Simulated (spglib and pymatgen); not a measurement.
CrTe2 in P-3m1

```cif
data_CrTe2
_chemical_formula_sum 'Cr1 Te2'
_space_group_name_H-M_alt 'P-3m1'
_space_group_IT_number 164
_space_group_name_Hall '-P 3 2"'
_cell_length_a 3.86326
_cell_length_b 3.86326
_cell_length_c 6.19955
_cell_angle_alpha 90.000
_cell_angle_beta 90.000
_cell_angle_gamma 120.000
loop_
_atom_site_label
_atom_site_type_symbol
_atom_site_symmetry_multiplicity
_atom_site_Wyckoff_symbol
_atom_site_fract_x
_atom_site_fract_y
_atom_site_fract_z
_atom_site_occupancy
Cr1 Cr 1 b 0.00000 0.00000 0.50000 1
Te1 Te 2 d 0.33333 0.66667 0.25212 1
```

**Question.** Do the factor-group analysis of the Γ-point phonons.

**Answer.** Point group -3m, 3 atoms in the primitive cell, 9 modes. Γ = A1g + Eg + 2A2u + 2Eu. Acoustic: A2u + Eu. IR active: A2u + Eu. Raman active: A1g + Eg. Silent: none. (Labels as in phonopy's character tables, standard setting.)

Structure: Materials Project mp-685055, relaxed with DFT. By spglib and pymatgen, symprec 0.01 Å.
